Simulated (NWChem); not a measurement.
C$_{3}$H$_{3}$F$_{3}$; SMILES F/C=C\C(F)F

```xyz
9

F      0.6805     2.1075     0.0000
C     -0.5661     1.6006     0.0000
C     -0.8043     0.2943     0.0000
C      0.2675    -0.7425     0.0000
F      0.1317    -1.5487     1.1008
F      0.1317    -1.5487    -1.1008
H     -1.3245     2.3772     0.0000
H     -1.8308    -0.0573     0.0000
H      1.2778    -0.3257     0.0000
```
Atoms are numbered in this order, from 1.

Program: NWChem. Pople sets run with spherical d functions. Geometry: optimised at B3LYP/6-31G* (spherical d). Ions are spin-unrestricted doublets at the neutral geometry; other ion states weren't tried.

```
level                vertical ionisation energy, ΔSCF (eV)  −ε(HOMO) (eV)  ΔSCF minus −ε(HOMO) (eV)
-------------------  -------------------------------------  -------------  ------------------------
B3LYP/6-31G*                                         10.50           7.67                      2.83
r2SCAN/6-31G*                                        10.38           6.93                      3.45
M06-2X/6-31G*                                            …              …                         …
Hartree-Fock/6-31G*                                   9.67          11.01                     -1.34
```

Fill in the missing entries.


- M06-2X/6-31G*, vertical ionisation energy, ΔSCF (eV): 10.76
- M06-2X/6-31G*, −ε(HOMO) (eV): 9.35
- M06-2X/6-31G*, ΔSCF minus −ε(HOMO) (eV): 1.41
